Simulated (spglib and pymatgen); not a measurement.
Simulated powder pattern, Co Kα, λ = 1.79026 Å (kinematic, ideal powder, no thermal factors, no anomalous dispersion; the 14 strongest lines at most, above 1 %, up to 2θ = 90°):

| 2θ (°) | I/Imax (%) |
|---|---|
| 21.03 | 19 |
| 21.41 | 18 |
| 24.56 | 55 |
| 24.58 | 28 |
| 34.49 | 48 |
| 34.96 | 49 |
| 34.99 | 51 |
| 35.06 | 100 |
| 35.55 | 45 |
| 50.35 | 26 |
| 50.36 | 24 |
| 50.39 | 24 |
| 62.17 | 19 |
| 74.09 | 14 |

Q: Pick the candidate that matches the pattern.
A) SrCaSmBiO6, P-1 (No. 2), a = 5.9088 Å, b = 6.0958 Å, c = 8.5036 Å, α = 89.97°, β = 89.71°, γ = 89.93°
B) SrCaYBiO6, P-1 (No. 2), a = 5.8640 Å, b = 6.0381 Å, c = 8.4177 Å, α = 89.97°, β = 89.81°, γ = 89.96°
C) SrCaLaBiO6, Pc (No. 7), a = 5.9068 Å, b = 6.1288 Å, c = 10.3574 Å, α = γ = 90.00°, β = 124.69°

A: B, SrCaYBiO6, P-1 (No. 2), a = 5.8640 Å, b = 6.0381 Å, c = 8.4177 Å, α = 89.97°, β = 89.81°, γ = 89.96°

Other candidates: SrCaSmBiO6, DFT-relaxed, Materials Project mp-1523104; SrCaLaBiO6, DFT-relaxed, Materials Project mp-1519157.

Coordinates from mp-1521109 of the Materials Project (computed, not measured). Analysis: spglib and pymatgen, 0.01 Å.
